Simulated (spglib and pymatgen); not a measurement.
```
Lu2V2O7
1.0
    0.00000     4.93066     4.93066
    4.93066     0.00000     4.93066
    4.93066     4.93066     0.00000
Lu V O
4 4 14
Direct
  0.12500   0.12500   0.12500
  0.62500   0.12500   0.12500
  0.12500   0.12500   0.62500
  0.12500   0.62500   0.12500
  0.62500   0.62500   0.62500
  0.12500   0.62500   0.62500
  0.62500   0.62500   0.12500
  0.62500   0.12500   0.62500
  0.25000   0.25000   0.25000
  0.00000   0.00000   0.00000
  0.29124   0.70876   0.70876
  0.95876   0.54124   0.95876
  0.70876   0.29124   0.29124
  0.54124   0.95876   0.54124
  0.70876   0.29124   0.70876
  0.95876   0.95876   0.54124
  0.29124   0.70876   0.29124
  0.54124   0.54124   0.95876
  0.70876   0.70876   0.29124
  0.54124   0.95876   0.95876
  0.29124   0.29124   0.70876
  0.95876   0.54124   0.54124
```

Question: Give the reciprocal lattice vectors (with 2π) and the volume of the Brillouin zone.

Answer: rows in 1/Å:
```
-0.6372   0.6372   0.6372
 0.6372  -0.6372   0.6372
 0.6372   0.6372  -0.6372
```

Zone volume 1.035 Å⁻³.

Question: How many irreducible k-points remain of a Γ-centred 6×6×6 mesh, with time reversal?

Answer: 16 of 216.

Structure: Materials Project mp-20406, relaxed with DFT. Worked out with spglib and pymatgen to 0.01 Å.
